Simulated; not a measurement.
Do energy and pressure agree? Two volumes of PbS (I4mm, 2 atoms in the cell)

```
PbS
1.0
    0.00000     2.95515     2.95515
    2.95515     0.00000     2.95515
    2.95515     2.95515     0.00000
Pb S
1 1
Cartesian
  0.00000   0.00000   0.05000
  2.95515   2.95515   2.95515
```

Method of the run: PBEsol, default PAW files made with PBE (plane waves).

Settings: basis.ecutwfc = 1010 eV; kpoints.mp_grid.grid = 7 7 7; hamiltonian.xc = pbesol; hamiltonian.pseudopotentials = {kind: paw} (the program's default PAW files); scf.occupations.method = fermi_dirac; scf.occupations.width = 0.02 eV. This cutoff ends a ladder whose last two steps agree within 1 meV/atom.

The second cell is the first with its lattice scaled by 0.98, at the same fractional positions.

The starting cell has typed, rounded lattice constants, without a prior relaxation at this level. Its lattice was rescaled by up to half a per cent. One atom was moved a little off its site on purpose. The program's pressure includes its estimate of the finite-basis (Pulay) stress.

| cell | volume (Å³/atom) | pressure (GPa) | F less the first cell's (meV/atom) |
|---|---|---|---|
| first | 25.8071 | -0.26 | 0.00 |
| second | 24.2894 | 3.76 | ? |

Question: Estimate the energy of the second cell from the pressures, and the bulk modulus between the two volumes.

Answer: With P = −dF/dV, the trapezoid gives ΔF ≈ −(P₁ + P₂)/2 · ΔV = −(1.750 GPa) · (-1.5177 Å³) = 16.58 meV/atom (1 eV/Å³ = 160.22 GPa). The modulus at fixed fractional positions is B = −ΔP/Δln V = 66 GPa, a mean over the interval. P(V) is curved, so the trapezoid lies high by about |ΔV|³·B·(1 + B′)/(12·V̄²) = 0.96 meV/atom for an assumed B′ = 4, which leaves 15.62 meV/atom. The runs gave 15.57 meV/atom, a miss of 0.05 meV/atom. Cases were kept where this miss is small, so the page shows the method and is no test of it.

Left out of this page: 15 runs of the series outside the window shown, repeating another row's setting, or not comparable.

Keys are those of the program.
